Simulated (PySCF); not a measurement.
Gas-phase reaction: GeHCl + GeHCl3 + N2 = 2 GeCl2 + N2H2

Method: PySCF energies plus ideal-gas RRHO corrections (1 bar). † marks an energy on the PBE0/def2-TZVP geometry and frequencies; other levels use their own. MP2 and CCSD(T) freeze the core. All species are closed-shell singlets. B3LYP is the form with VWN-RPA correlation. Ge: all electrons, no relativistic terms. GeHCl: computed as isolated molecules; such fragments, hydroxides, amides, oligomers or adducts are transient or little studied in the gas. MP2 isn't extrapolated to the basis-set limit. CCSD(T) isn't extrapolated to the basis-set limit.

```csv
level,"ΔH°(298 K), kJ"
B3LYP/def2-TZVP†,145
BLYP/def2-TZVP†,…
CCSD(T)/def2-SVP†,221
HF/def2-TZVP†,245
M06-2X/def2-TZVP†,…
MP2/def2-TZVPP†,…
PBE/def2-SVP,127
PBE0/def2-SVP†,…
PBE0/def2-TZVP,159
r2SCAN/def2-TZVP†,168
```

### Question
What belongs in the gaps?

### Answer

- BLYP/def2-TZVP†, ΔH°(298 K), kJ: 120
- M06-2X/def2-TZVP†, ΔH°(298 K), kJ: 193
- MP2/def2-TZVPP†, ΔH°(298 K), kJ: 227
- PBE0/def2-SVP†, ΔH°(298 K), kJ: 156
